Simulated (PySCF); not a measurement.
Gas-phase reaction: 3 CF₄ + 2 C₂H₅F = 2 CH₂FCF₃ + 3 CH₂F₂

Computed with PySCF (xtb for GFN2) and rigid-rotor harmonic-oscillator thermochemistry at 1 bar. † marks an energy on the PBE0/def2-TZVP geometry and frequencies; other levels use their own. CCSD(T) freezes the core. 6-31G* has spherical d functions here. All species are closed-shell singlets. CCSD(T) isn't extrapolated to the basis-set limit; its ΔH°(298 K) is 231.8 kJ in def2-SVP and 179.8 kJ in def2-TZVPP. The harmonic model lacks anharmonicity and excited electronic states, which grow with temperature; levels with a mode under 35 cm⁻¹ are left out. Internal rotation in C₂H₅F, CH₂FCF₃ is treated as a harmonic vibration of one conformer, which makes the entropy rough.

```json
[
 {"level": "BLYP/def2-TZVP†", "ΔE electronic, kJ": "136", "ΔH°(298 K), kJ": "144", "ΔS°(298 K), J/K": "60", "ΔG°(1000 K), kJ": "87"},
 {"level": "CCSD(T)/def2-TZVPP†", "ΔE electronic, kJ": "172", "ΔH°(298 K), kJ": "180", "ΔS°(298 K), J/K": "60", "ΔG°(1000 K), kJ": "123"},
 {"level": "GFN2-xTB", "ΔE electronic, kJ": "125", "ΔH°(298 K), kJ": "121", "ΔS°(298 K), J/K": "64", "ΔG°(1000 K), kJ": "58"},
 {"level": "HF/6-31G*", "ΔE electronic, kJ": "223", "ΔH°(298 K), kJ": "236", "ΔS°(298 K), J/K": "60", "ΔG°(1000 K), kJ": "179"},
 {"level": "HF/def2-TZVP†", "ΔE electronic, kJ": "177", "ΔH°(298 K), kJ": "185", "ΔS°(298 K), J/K": "60", "ΔG°(1000 K), kJ": "127"},
 {"level": "PBE/def2-SVP", "ΔE electronic, kJ": "223", "ΔH°(298 K), kJ": "230", "ΔS°(298 K), J/K": "61", "ΔG°(1000 K), kJ": "171"},
 {"level": "PBE/def2-TZVP†", "ΔE electronic, kJ": "164", "ΔH°(298 K), kJ": "172", "ΔS°(298 K), J/K": "60", "ΔG°(1000 K), kJ": "115"},
 {"level": "PBE0/def2-QZVP†", "ΔE electronic, kJ": "175", "ΔH°(298 K), kJ": "183", "ΔS°(298 K), J/K": "60", "ΔG°(1000 K), kJ": "126"},
 {"level": "PBE0/def2-SVP†", "ΔE electronic, kJ": "230", "ΔH°(298 K), kJ": "238", "ΔS°(298 K), J/K": "60", "ΔG°(1000 K), kJ": "180"},
 {"level": "PBE0/def2-TZVP", "ΔE electronic, kJ": "180", "ΔH°(298 K), kJ": "188", "ΔS°(298 K), J/K": "60", "ΔG°(1000 K), kJ": "131"},
 {"level": "ωB97X-V/def2-TZVP†", "ΔE electronic, kJ": "167", "ΔH°(298 K), kJ": "175", "ΔS°(298 K), J/K": "60", "ΔG°(1000 K), kJ": "117"}
]
```
ΔH° is lowest at GFN2-xTB and highest at PBE0/def2-SVP†. No reference value is set beside these.
